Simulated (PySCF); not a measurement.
Gas-phase reaction: 2 SiF₃OH = 2 SiOF₂ + F₂ + 2 H

Energies from PySCF, thermal terms from the rigid-rotor harmonic-oscillator model, ideal gas at 1 bar. † marks an energy on the PBE0/def2-TZVP geometry and frequencies; other levels use their own. MP2 and CCSD(T) freeze the core. Open shells (unrestricted): H (multiplicity 2); the rest are closed-shell singlets. SiF₃OH, SiOF₂: computed as isolated molecules; such fragments, hydroxides, amides, oligomers or adducts are transient or little studied in the gas. MP2 isn't extrapolated to the basis-set limit. CCSD(T) isn't extrapolated to the basis-set limit.

CCSD(T)/def2-SVP† gives ΔH°(298 K) = 1655 kJ.

Task: What do MP2/def2-SVP†, PBE0/def2-TZVP, PBE/def2-TZVP† give?

Result: MP2/def2-SVP†: 1658 kJ; PBE0/def2-TZVP: 1689 kJ; PBE/def2-TZVP†: 1596 kJ. For scale, ΔH°(298 K) is 1655 kJ at this level, 1709 kJ at ωB97M-V/def2-TZVP†, and runs from 1316 to 1760 kJ over the 20 levels computed.
